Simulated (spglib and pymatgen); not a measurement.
This cell was written in a non-standard basis with a shifted origin.

```yaml
crystal:
  lattice:
    - [-9.07858, -1.04324, -6.27405]
    - [-2.31553, -7.40015, -4.25301]
    - [-1.11241, -4.04256, 2.28186]
  atoms:
    - { symbol: Ag, position: [0.06817, 0.18075, 0.71581] }
    - { symbol: Ag, position: [0.24207, 0.40189, 0.99467] }
    - { symbol: Ag, position: [0.56817, 0.18075, 0.21581] }
    - { symbol: Ag, position: [0.06817, 0.57579, 0.32077] }
    - { symbol: Ag, position: [0.74207, 0.00685, 0.88971] }
    - { symbol: Ag, position: [0.74207, 0.40189, 0.49467] }
    - { symbol: Ag, position: [0.56817, 0.57579, 0.82077] }
    - { symbol: Ag, position: [0.24207, 0.00685, 0.38971] }
    - { symbol: Eu, position: [0.86063, 0.58581, 0.81075] }
    - { symbol: Eu, position: [0.94961, 0.99683, 0.39973] }
    - { symbol: Eu, position: [0.36063, 0.58581, 0.31075] }
    - { symbol: Eu, position: [0.44961, 0.99683, 0.89973] }
```

### Question
Determine the space group and list the independent atoms.

### Answer
Orthorhombic, point group mmm, Pearson symbol oI12; the primitive cell holds 6 atoms. Sites, in one of the equivalent choices of origin:

Space group Imma (No. 74); a = 4.7735 Å, b = 7.4448 Å, c = 8.2126 Å, α = 90.00°, β = 90.00°, γ = 90.00°

```json
[
 {"atom": "Eu", "site": "4e", "symmetry": "mm2", "x": "0.0000", "y": "0.2500", "z": "0.4555"},
 {"atom": "Ag", "site": "8h", "symmetry": "m..", "x": "0.0000", "y": "0.5525", "z": "0.1631"}
]
```

Coordinates from mp-1436 of the Materials Project (computed, not measured). Analysis: spglib and pymatgen, 0.01 Å.
